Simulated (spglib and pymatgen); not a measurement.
Total pair distribution g(r) of the ideal crystal, all pairs weighted alike, broadened by a Gaussian of σ = 0.08 Å:

```
r (Å) | g(r)
      2.6 |  0.00
      2.7 |  0.02
      2.8 | ## 0.47
      2.9 | ################ 3.14
      3.0 | ############################## 5.85
      3.1 | ################ 3.13
      3.2 | ### 0.56
      3.3 | ## 0.39
      3.4 | ## 0.36
      3.5 | ### 0.61
      3.6 | ####### 1.29
      3.7 | ####### 1.30
      3.8 | ####### 1.34
      3.9 | ###### 1.23
      4.0 | ##### 0.97
      4.1 | ######### 1.79
      4.2 | ######## 1.49
      4.3 | ## 0.40
      4.4 | ## 0.36
      4.5 | ## 0.44
      4.6 | ### 0.53
      4.7 | ### 0.54
      4.8 | ## 0.37
      4.9 | ### 0.64
      5.0 | ##### 0.98
      5.1 | ######### 1.72
      5.2 | ####### 1.46
      5.3 | ##### 1.03
      5.4 | #### 0.74
      5.5 | ### 0.62
      5.6 | #### 0.75
      5.7 | ####### 1.31
      5.8 | ######## 1.56
      5.9 | ###### 1.24
      6.0 | #### 0.83
```

**Question.** Which structure gives this pair distribution?
(A) PmY, P-6m2 (No. 187), a = b = 3.6874 Å, c = 5.9313 Å, α = β = 90.00°, γ = 120.00°
(B) SiSe2, P2₁/c (No. 14), a = 6.5028 Å, b = 17.3336 Å, c = 6.2540 Å, α = γ = 90.00°, β = 101.41°
(C) As2Se3, P2₁/c (No. 14), a = 4.4907 Å, b = 10.3767 Å, c = 12.8293 Å, α = γ = 90.00°, β = 110.03°
(D) Pm2Se3, Pnma (No. 62), a = 11.4126 Å, b = 4.1422 Å, c = 11.1556 Å, α = β = γ = 90.00°

**Answer.** D, Pm2Se3, Pnma (No. 62), a = 11.4126 Å, b = 4.1422 Å, c = 11.1556 Å, α = β = γ = 90.00°

Other candidates: PmY, DFT-relaxed, Materials Project mp-984695; SiSe2, DFT-relaxed, Materials Project mp-1250007; As2Se3, DFT-relaxed, Materials Project mp-909.

The structure is the DFT-relaxed one (GGA, GGA+U or r2SCAN) of Materials Project entry mp-1232181. Analysis: spglib and pymatgen, 0.01 Å.
